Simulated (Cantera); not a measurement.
Input (Python, Cantera) and output of one run.

```python
import numpy as np
import cantera as ct

gas_names = """
    N2O F NF3
""".split()
cond_names = """
    KF(s) KF(L) K2O(s)
""".split()


# ... load() reads the species with a 1 bar reference pressure and builds the phases ...
species = {s.name: s for s in load("nasa_gas.yaml", gas_names) + load("nasa_condensed.yaml", cond_names)}
# Each term lists the table entries of one substance; the one whose range holds T is used.
reactions = {
    '2 KF + N2O(g) + 4 F(g) = 2 NF3(g) + K2O':
        [(-2, ['KF(s)', 'KF(L)']), (-1, ['N2O']), (-4, ['F']), (2, ['NF3']), (1, ['K2O(s)'])],
}


def pick(names, T):
    return next(species[n] for n in names if species[n].thermo.min_temp <= T <= species[n].thermo.max_temp)


results = []
for label, terms in reactions.items():
    print(label)
    print("     T/K   dH/kJ  dS/(J/K)   dG/kJ   log10 K")
    for T in [548, 573, 598, 623, 648, 673, 698, 723, 748, 773, 798]:
        used = [(nu, pick(names, T)) for nu, names in terms]
        dH = sum(nu * s.thermo.h(T) for nu, s in used) / 1e6
        dS = sum(nu * s.thermo.s(T) for nu, s in used) / 1e3
        dG = dH - T * dS / 1e3
        logK = -dG * 1e6 / (ct.gas_constant * T * np.log(10))
        results.append((label, T, dH, dS, dG, logK, [s.name for _, s in used]))
        print(f"{T:8g} {dH:8.1f} {dS:8.1f} {dG:8.1f} {logK:8.2f}")
```

Result:

```
2 KF + N2O(g) + 4 F(g) = 2 NF3(g) + K2O
     T/K   dH/kJ  dS/(J/K)   dG/kJ   log10 K
     548    107.0   -384.3    317.6   -30.27
     573    106.9   -384.4    327.2   -29.83
     598    106.8   -384.6    336.8   -29.42
     623    106.8   -384.6    346.4   -29.05
     648    106.8   -384.6    356.0   -28.70
     673    106.8   -384.6    365.7   -28.38
     698    106.9   -384.5    375.3   -28.08
     723    107.0   -384.4    384.9   -27.81
     748    107.1   -384.2    394.5   -27.55
     773    107.2   -384.1    404.1   -27.31
     798    107.4   -383.9    413.7   -27.08
```

Source: NASA polynomial tables (part measured, part estimated), evaluated in Cantera. Condensed species are held in their standard states even where they would react or evaporate.
